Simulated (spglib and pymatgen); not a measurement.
## Cs2TlVF6 structure problem

Space group Fm-3m (No. 225); a = 9.4117 Å, b = 9.4117 Å, c = 9.4117 Å, α = 90.00°, β = 90.00°, γ = 90.00°

| atom | site | symmetry | x | y | z |
|---|---|---|---|---|---|
| Cs | 8c | -43m | 0.2500 | 0.2500 | 0.2500 |
| V | 4a | m-3m | 0.0000 | 0.0000 | 0.0000 |
| Tl | 4b | m-3m | 0.5000 | 0.5000 | 0.5000 |
| F | 24e | 4m.m | 0.0000 | 0.0000 | 0.2112 |

**Question.** List the spots of the zero-order Laue zone for the beam along [010].

**Answer.** one of each Friedel pair, out to 0.67 1/Å (kinematic intensities, thin crystal, no double diffraction; above 0.5 % of the strongest):

| hkl | g (1/Å) | d (Å) | I (%) |
|---|---|---|---|
| 202 | 0.301 | 3.328 | 83 |
| 2 0 -2 | 0.301 | 3.328 | 83 |
| 400 | 0.425 | 2.353 | 100 |
| 004 | 0.425 | 2.353 | 100 |
| 404 | 0.601 | 1.664 | 50 |
| 4 0 -4 | 0.601 | 1.664 | 50 |
| 600 | 0.638 | 1.569 | 0.8 |
| 006 | 0.638 | 1.569 | 0.8 |
| 602 | 0.672 | 1.488 | 25 |
| 6 0 -2 | 0.672 | 1.488 | 25 |
| 206 | 0.672 | 1.488 | 25 |
| 2 0 -6 | 0.672 | 1.488 | 25 |

Coordinates from mp-557533 of the Materials Project (computed, not measured). Analysis: spglib and pymatgen, 0.01 Å.
